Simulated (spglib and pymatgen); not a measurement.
Film: La3(GePd)4, Immm (No. 71), a = 4.2506 Å, b = 4.3994 Å, c = 25.1417 Å, α = β = γ = 90.00°.

Substrate: CaF2, Fm-3m (No. 225), a = b = c = 5.5160 Å, α = β = γ = 90.00°; face (110).

Q: How well do low-index faces of La3(GePd)4 match CaF2 (110)? Give a small common cell within about 3 % in length and 1 % in angle.

A: This is not unique; one that fits is lattice matching after Zur and McGill, cells up to 250 Å², about 3 % in length and 1 % in angle, strain as put on the film; geometry alone, chemistry at the interface ignored.

| film face | film meshes | substrate meshes | area (Å²) | side 1 (Å) | side 2 (Å) | angle (°) | strain 1 (%) | strain 2 (%) |
|---|---|---|---|---|---|---|---|---|
| (100) | none | – | – | – | – | – | – | – |
| (010) | none | – | – | – | – | – | – | – |
| (001) | 9 | 8 | 172.1 | 13.51 | 13.51 | 70.5 | +2.4 | +0.2 |
| (110) | none | – | – | – | – | – | – | – |

CaF2: Coordinates from mp-2741 of the Materials Project (computed, not measured).

The structure is the DFT-relaxed one (GGA, GGA+U or r2SCAN) of Materials Project entry mp-22729. (spglib and pymatgen; tolerance 0.01 Å.)
